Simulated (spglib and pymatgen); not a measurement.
Eu2VO4 structure problem

```
Eu2VO4
1.0
   -1.90746     1.90746     6.21095
    1.90746    -1.90746     6.21095
    1.90746     1.90746    -6.21095
Eu V O
2 1 4
Direct
  0.64450   0.64450   0.00000
  0.35550   0.35550   0.00000
  0.00000   0.00000   0.00000
  0.83465   0.83465   0.00000
  0.16535   0.16535   0.00000
  0.50000   0.00000   0.50000
  0.00000   0.50000   0.50000
```

Give the reciprocal lattice vectors (with 2π) and the volume of the Brillouin zone.

rows in 1/Å:
```
0.0000  1.6470  0.5058
1.6470  0.0000  0.5058
1.6470  1.6470  0.0000
```

Zone volume 2.744 Å⁻³.

Reduce the Γ-centred 8×8×8 Monkhorst–Pack mesh by symmetry and time reversal: how many points are left?

59 of 512.

Coordinates from mp-19815 of the Materials Project (computed, not measured). By spglib and pymatgen, symprec 0.01 Å.
